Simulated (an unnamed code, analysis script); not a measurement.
## SrFe2As2: E(M) from dE/dM

Runs at fixed total moment give both an energy and the field that holds the moment. Check by hand that one is the integral of the other for SrFe2As2, and predict a withheld energy.

Method: PBEsol, PAW set soft_1 (files made for PBE), in the unnamed code.

## (1) The structure

It takes space group Fmmm (No. 69, orthorhombic). The conventional cell has a = 5.518 Å, b = 5.578 Å, c = 12.296 Å, α = 90.00°, β = 90.00°, γ = 90.00°. Nearest to Sr lie 8 As at 3.24 to 3.27 Å. Nearest to Fe lie 4 As at 2.39 Å. Nearest to As lie 4 Fe at 2.39 Å and 4 Sr at 3.24 to 3.27 Å. Farther neighbours are not listed.

The cell of this run holds 5 atoms, 2 of them with a starting moment; values «a cell» refer to the cell of the run in question.

## (2) One of the runs

input.yaml reads:

```yaml
crystal:
  lattice:
    - [0.0, 2.78915, 6.14825]
    - [2.75875, 0.0, 6.14825]
    - [2.75875, 2.78915, 0.0]
  atoms:
    - { symbol: Sr, position: [0.0, 0.0, 0.0] }
    - { symbol: Fe, position: [0.75, 0.75, 0.75], spin: 0.1665 }
    - { symbol: Fe, position: [0.25, 0.25, 0.25], spin: 0.1665 }
    - { symbol: As, position: [0.3612, 0.3612, 0.6388] }
    - { symbol: As, position: [0.6388, 0.6388, 0.3612] }
magnetization:
  spin_polarized: true
  initial_magnetization: 0.333
  spin_locking: { lock_magnetization: hard }
kpoints:
  mp_grid: { grid: [10, 10, 10] }
hamiltonian:
  xc: pbesol
  pseudopotentials: { kind: paw, paw: { folder: soft_1 }, xc_functional: pbe }
scf:
  occupations: { method: fermi_dirac, width: 0.05 }
  max_iter: 120
  convergence: { dr2_threshold: 1.0e-08 }
  lower_state_search: "off"
basis:
  ecutwfc: 420.0
```

Launch:

```console
dft run input.yaml --threads 1 --pin off --max-ram 2560MiB --backend cpu --events-out ev --progress --plain --runs-dir out
```

Numbers of over 12 decimals in the logs are rounded to 6 here.

The program printed:

```text
Engine: dft, aarch64-unknown-linux-gnu
Pseudopotentials: kind: paw
Pseudopotential: Sr, paw, valence charge 10, recommended cutoff 420 eV (normal), soft_1/Sr.paw
Pseudopotential: Fe, paw, valence charge 16, recommended cutoff 420 eV (normal), soft_1/Fe.paw
Pseudopotential: As, paw, valence charge 15, recommended cutoff 420 eV (normal), soft_1/As.paw
Functional definition: PBEsol
[...]
E_nonlocal   = 35.290354
  E_hartree    = 5438.090071
  E_xc         = -534.107851
  E_vxc        = -587.248067  (∫ρ·V_xc dr)
  E_paw        = -9285.951388  (= ΣΔE_a)
  E_vpaw       = -922.746914  (= ΣTr[D̂ρ^β])
  E_aug_tail   = -0.002072  (compensation charges beyond the density's cutoff)
  E_ewald      = -7184.959961
  E_core_change = 2.425612  (= ΣΔE_core)
  E_smearing   = -0.041089  (= −TS)
  E_closure    = 0.000000  (closes the sum)
  Σ components = -22018.568625   (vs F -22018.568625, Δ=0.00e0)
[key lines of the parts left out:]
SCF converged after 16 iterations
Magnetization: 0.3330 μB (36.1665 up, 35.8335 down)
Free energy (F): -22018.568625 eV
Fermi energy:    12.061891 (↑ 12.041621, ↓ 12.082161) eV
```

Elapsed: 1.8 min, on 1 thread of Arm Neoverse V2, shared host; peak memory 1.1 GiB.

## (3) The table

The runs differ in the fixed total moment M alone. Energies count from a run without spin. The field is B = (E_F↑ − E_F↓)/2μB.

| M (μB a cell) | E (meV a cell) | B (T) |
| --- | --- | --- |
| 0.333 | -3.60 | -350 |
| 0.667 | -11.87 | -452 |
| 1 | -19.45 | -309 |
| 1.333 | -22.29 | 92 |
| 1.667 | ? | 869 |
| 2 | 9.05 | 1336 |
| 2.333 | 35.66 | 1366 |
| 2.667 | 60.11 | 1128 |
| 3 | 78.38 | 765 |

Wanted: E at M = 1.667 μB.

## (4) The relation

Moving δN electrons from the down to the up channel costs (E_F↑ − E_F↓) δN and raises M by 2 μB δN, so dE/dM = (E_F↑ − E_F↓)/2μB = B, and one tesla is 0.05788 meV per μB. Between neighbours the trapezoid rule gives ΔE ≈ ½ (B₁ + B₂) ΔM × 0.05788:

| from M | to M | ΔE by the rule (meV) | ΔE of the runs (meV) |
| --- | --- | --- | --- |
| 0.333 | 0.667 | -7.76 | -8.27 |
| 0.667 | 1 | -7.33 | -7.58 |
| 1 | 1.333 | -2.09 | -2.84 |
| 1.333 | 1.667 | 9.29 | ? |
| 1.667 | 2 | 21.25 | ? |
| 2 | 2.333 | 26.04 | 26.61 |
| 2.333 | 2.667 | 24.10 | 24.45 |
| 2.667 | 3 | 18.24 | 18.28 |

So E(1.667) ≈ -22.29 + ½ × (92 + 869) × 0.334 × 0.05788 = -13.00 meV.

## (5) Where the field vanishes

B changes sign from negative to positive between 1 and 1.333 μB, a minimum of E. Linear interpolation puts B = 0 at M = 1 + 309 × 0.333 / 400 = 1.26 μB.

## (6) Outcome

- predicted energy: -13.0 meV
- computed energy: -12.9 meV
- moment at B = 0, by hand and by a free run: 1.26 and 1.28 μB

In words: The rule predicts -13.00 meV, and the run gave -12.93 meV; the trapezoid rule takes B as linear between the points. A free run settled at 1.28 μB, against 1.26 μB by hand. Only parallel starts were used; spin–orbit coupling and spin fluctuations are left out. Energies are free energies at a smearing of 0.05 eV, and with partly filled levels differences shift, at times strongly, as the smearing goes to zero. In doubt: the program's search for lower states was switched off, so a lower magnetic state than those reached may exist.

[Logs and program files are shortened in this print: banners, set-up blocks, solver, clock and traceback lines can be left out without a mark of their own.]

[Logs are printed without paths, hosts, clocks, repeated set-up lines and the standing remarks that a program may print on its own settings, such as how far it seeks lower states.]

[Hosts, paths, dates, database ids (printed as entryN), source tags and the programs' standing remarks are cut or masked in the printed files.]
